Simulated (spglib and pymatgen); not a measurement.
Nd2Fe17N3: a form to analyse

Given:

```yaml
crystal:
  lattice:
    - [4.36872, 2.52228, 4.18287]
    - [-4.36872, 2.52228, 4.18287]
    - [0.00000, -5.04456, 4.18287]
  atoms:
    - { symbol: Nd, position: [0.65556, 0.65556, 0.65556] }
    - { symbol: Nd, position: [0.34444, 0.34444, 0.34444] }
    - { symbol: Fe, position: [0.90618, 0.90618, 0.90618] }
    - { symbol: Fe, position: [0.09382, 0.09382, 0.09382] }
    - { symbol: Fe, position: [0.00000, 0.50000, 0.00000] }
    - { symbol: Fe, position: [0.00000, 0.00000, 0.50000] }
    - { symbol: Fe, position: [0.50000, 0.00000, 0.00000] }
    - { symbol: Fe, position: [0.28261, 0.00000, 0.71739] }
    - { symbol: Fe, position: [0.71739, 0.00000, 0.28261] }
    - { symbol: Fe, position: [0.71739, 0.28261, 0.00000] }
    - { symbol: Fe, position: [0.28261, 0.71739, 0.00000] }
    - { symbol: Fe, position: [0.00000, 0.71739, 0.28261] }
    - { symbol: Fe, position: [0.00000, 0.28261, 0.71739] }
    - { symbol: Fe, position: [0.65927, 0.65928, 0.14047] }
    - { symbol: Fe, position: [0.34072, 0.34072, 0.85953] }
    - { symbol: Fe, position: [0.14047, 0.65928, 0.65928] }
    - { symbol: Fe, position: [0.85953, 0.34072, 0.34073] }
    - { symbol: Fe, position: [0.65927, 0.14047, 0.65928] }
    - { symbol: Fe, position: [0.34072, 0.85953, 0.34073] }
    - { symbol: N, position: [0.50000, 0.50000, 0.00000] }
    - { symbol: N, position: [0.00000, 0.50000, 0.50000] }
    - { symbol: N, position: [0.50000, 0.00000, 0.50000] }
```

### Question
Determine the space group and list the independent atoms.

### Answer
Trigonal, point group -3m, Pearson symbol hR22; the primitive cell holds 22 atoms. Sites, in one of the equivalent choices of origin:

Space group R-3m, hexagonal axes (No. 166); a = b = 8.737 Å, c = 12.549 Å, α = β = 90.00°, γ = 120.00°

| atom | site | symmetry | x | y | z |
|---|---|---|---|---|---|
| Nd | 6c | 3m | 0.0000 | 0.0000 | 0.3444 |
| Fe | 6c | 3m | 0.0000 | 0.0000 | 0.0938 |
| Fe | 9d | .2/m | 0.5000 | 0.5000 | 0.5000 |
| Fe | 18f | .2 | 0.0000 | 0.2826 | 0.0000 |
| Fe | 18h | .m | 0.1604 | 0.3208 | 0.1803 |
| N | 9e | .2/m | 0.0000 | 0.5000 | 0.0000 |

Coordinates from mp-4383 of the Materials Project (computed, not measured). (spglib and pymatgen; tolerance 0.01 Å.)
